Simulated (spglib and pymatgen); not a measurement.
Simulated powder pattern, Cu Kα1, λ = 1.54056 Å (kinematic, ideal powder, no thermal factors, no anomalous dispersion; the 14 strongest lines at most, above 1 %, up to 2θ = 90°):

| 2θ (°) | I/Imax (%) |
|---|---|
| 36.51 | 53 |
| 36.53 | 18 |
| 42.41 | 100 |
| 61.52 | 28 |
| 61.55 | 28 |
| 73.70 | 6.3 |
| 73.72 | 13 |
| 73.75 | 6.3 |
| 77.58 | 13 |
| 77.63 | 4.2 |

**Question.** Which structure gives this pattern?
A. Ti4WC5, R-3m, hexagonal axes (No. 166), a = b = 3.0662 Å, c = 37.7472 Å, α = β = 90.00°, γ = 120.00°
B. HfTiN2, R-3m, hexagonal axes (No. 166), a = b = 3.1184 Å, c = 15.0925 Å, α = β = 90.00°, γ = 120.00°
C. HfTiN2, P4/mmm (No. 123), a = b = 3.1254 Å, c = 4.4148 Å, α = β = γ = 90.00°
D. Ti5CN4, R-3m, hexagonal axes (No. 166), a = b = 3.0121 Å, c = 36.8661 Å, α = β = 90.00°, γ = 120.00°

**Answer.** D, Ti5CN4, R-3m, hexagonal axes (No. 166), a = b = 3.0121 Å, c = 36.8661 Å, α = β = 90.00°, γ = 120.00°

Other candidates: Ti4WC5, DFT-relaxed, Materials Project mp-1217128; HfTiN2, DFT-relaxed, Materials Project mp-1224286; HfTiN2, DFT-relaxed, Materials Project mp-1224257.

Structure: Materials Project mp-1217133, relaxed with DFT. By spglib and pymatgen, symprec 0.01 Å.
